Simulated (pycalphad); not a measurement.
All values are pycalphad results on the COST 507 light-alloy database (1999) (1 atm), not direct measurements. The data set is of 1999 and partly superseded. Kinetics are ignored, which matters at the lower temperatures.

Molar enthalpy of Mg-15.11Cu-1.026Al (wt.%) in equilibrium (SER reference):

```csv
T (K),H (kJ/mol),phases
1050,28.85,liquid
1000,27.15,liquid
950,25.46,liquid
900,23.77,liquid
875,22.94,liquid
850,20.72,liquid + hcp
800,16.53,liquid + hcp
750,10.37,hcp + CUMG2 + LAVES_C15
725,9.61,hcp + CUMG2 + LAVES_C15
700,8.87,hcp + CUMG2 + LAVES_C15
650,7.42,hcp + CUMG2 + LAVES_C15
600,5.99,hcp + CUMG2 + LAVES_C15
550,4.59,hcp + CUMG2 + LAVES_C15
500,3.22,hcp + CUMG2 + LAVES_C15
450,1.88,hcp + CUMG2 + LAVES_C15
400,0.56,hcp + CUMG2 + LAVES_C15
350,-0.73,hcp + CUMG2 + LAVES_C15
```

Cooling from 875 K to 750 K, across the freezing range, releases 12.6 kJ/mol, or 469 J/g. The slope is 33 J/(mol K) in the liquid and 30 J/(mol K) just below the solidus, where it includes any heat of precipitation. Liquidus 863 K, solidus 754 K. Changes were sought between steps of 25 K, so a narrower field can be missed.

Database names, with the compositions (at.%) that they take in these runs: LAVES_C15: Cu 45-47 Mg 33 Al 19-22; CUMG2: Mg 67 Cu 33.
